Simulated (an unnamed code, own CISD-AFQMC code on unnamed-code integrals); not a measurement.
H2B, SMILES `[BH2-]` (near-degenerate singlet) (charge -1, multiplicity 1). This singlet lies within 0.05 eV of the relaxed triplet at the level composite: frozen-core CCSD(T) with HF/aug-cc-pV5Z and the correlation energy extrapolated as X^-3 from aug-cc-pVQZ and aug-cc-pV5Z, plus phaseless AFQMC minus CCSD(T) in aug-cc-pVTZ // PBE0-D3(BJ)/def2-TZVPD (unnamed code).

Z-matrix (Å, degrees):
```
B
H 1 1.2473
H 1 1.2473 2 101.98
```
Charge -1, spin multiplicity 1.

Frozen-core energies in aug-cc-pVDZ from the unnamed code at a geometry from PBE0-D3(BJ)/def2-TZVPD; the HF reference has <S^2> = 0.00 (restricted, and unstable towards unrestricted orbitals) and the T1 diagnostic is 0.012.

```
level  energy (Ha)
-----  -----------
HF       -25.71451
MP2      -25.81921
CCSD     -25.84521
```

Problem. Estimate the energies of CCSD(T), CCSDT, CCSDT(Q), phaseless AFQMC, CISD trial (own CISD-AFQMC code on the unnamed code integrals; ±0.19 mHa) and CCSDTQ, and give each level's difference from CCSDTQ.

Solution. 
```csv
level,energy (Ha),difference from CCSDTQ (mHa)
MP2,-25.81921,31.10
CCSD,-25.84521,5.09
CCSD(T),-25.84919,1.12
CCSDT,-25.85008,0.23
CCSDT(Q),-25.85028,0.03
"phaseless AFQMC, CISD trial (own CISD-AFQMC code on the unnamed code integrals; ±0.19 mHa)",-25.84988,0.43
CCSDTQ,-25.85031,0.00
```
